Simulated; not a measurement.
Input (RI-MP2/def2-QZVPPD):
A basis named .json is the Basis Set Exchange file of that set.

Input for the program:
```yaml
crystal:
  periodic: [false, false, false]
  atoms:
    - {symbol: Na, position_ang: [-0.00000000, -0.00000000, -0.15683307]}
    - {symbol: H, position_ang: [0.00000000, 0.00000000, 1.72516373]}
basis:
  gaussian:
    orbitals: def2-QZVPPD.json
    fitting: {mean_field: def2-universal-jkfit, correlation: def2-QZVPPD-RIFIT.json}
magnetization: {spin_polarized: false}
correlation: {method: mp2, electrons: outside_noble_gas}
```

Output:

```
Functional definition: HF
integrals: 0.01 GiB planned
130 factors; integrals over basis functions are off by at most 4.1e0 eV
231 factors; integrals over basis functions are off by at most 8.2e-1 eV
mean field: 0.09 GiB planned
mean field evaluation 1: about -4418.7085 eV, gradient 8.1e0 eV
mean field evaluation 2: about -4418.9284 eV, gradient 1.1e0 eV
mean field evaluation 4: about -4418.9349 eV, gradient 6.9e-2 eV
mean field -4418.93496170 eV, -162.3928645807 hartree, gradient 6.0e-7 eV, S^2 0.000000; 0 other end points of the search recorded, 0 dependent functions left out
5 core orbitals not correlated
reference -4418.93496170 eV, -162.3928645807 hartree; 1, 1 occupied and 85, 85 virtual orbitals, 231 factors
second order -0.78124507 eV of doubles, -0.00000000 eV of singles
Total energy: -4419.71620676 eV, -162.4215748073 hartree
```
